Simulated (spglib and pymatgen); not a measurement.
This cell was written in a non-standard basis with a shifted origin.

```
Dy5Tl3
1.0
  -18.70686     5.53487    11.05487
  -16.00675     0.02445     4.19906
    5.52751     1.57712     5.63392
Dy Tl
10 6
Direct
  0.49061   0.45653   0.05943
  0.16713   0.79076   0.57018
  0.16713   0.59274   0.69564
  0.49061   0.95653   0.55943
  0.81409   0.32032   0.42322
  0.16713   0.09274   0.87216
  0.81409   0.12230   0.54868
  0.81409   0.82032   0.24670
  0.81409   0.62230   0.72520
  0.16713   0.29076   0.39366
  0.49061   0.20653   0.80943
  0.75919   0.55366   0.92514
  0.22203   0.35940   0.19372
  0.75919   0.05366   0.15656
  0.22203   0.85940   0.96230
  0.49061   0.70653   0.30943
```

**Question.** What is the symmetry of this crystal? Give space group, standard cell and sites.

**Answer.** Tetragonal, point group 4/mmm, Pearson symbol tI32; the primitive cell holds 16 atoms. Sites, in one of the equivalent choices of origin:

Space group I4/mcm (No. 140); a = 8.049 Å, b = 8.049 Å, c = 14.459 Å, α = 90.00°, β = 90.00°, γ = 90.00°

```json
[
 {"atom": "Dy", "site": "4c", "symmetry": "4/m..", "x": "0.0000", "y": "0.0000", "z": "0.0000"},
 {"atom": "Dy", "site": "16l", "symmetry": "..m", "x": "0.1617", "y": "0.3383", "z": "0.1510"},
 {"atom": "Tl", "site": "4a", "symmetry": "422", "x": "0.0000", "y": "0.0000", "z": "0.2500"},
 {"atom": "Tl", "site": "8h", "symmetry": "m.2m", "x": "0.3657", "y": "0.1343", "z": "0.0000"}
]
```

Coordinates from mp-1189395 of the Materials Project (computed, not measured). Analysis: spglib and pymatgen, 0.01 Å.
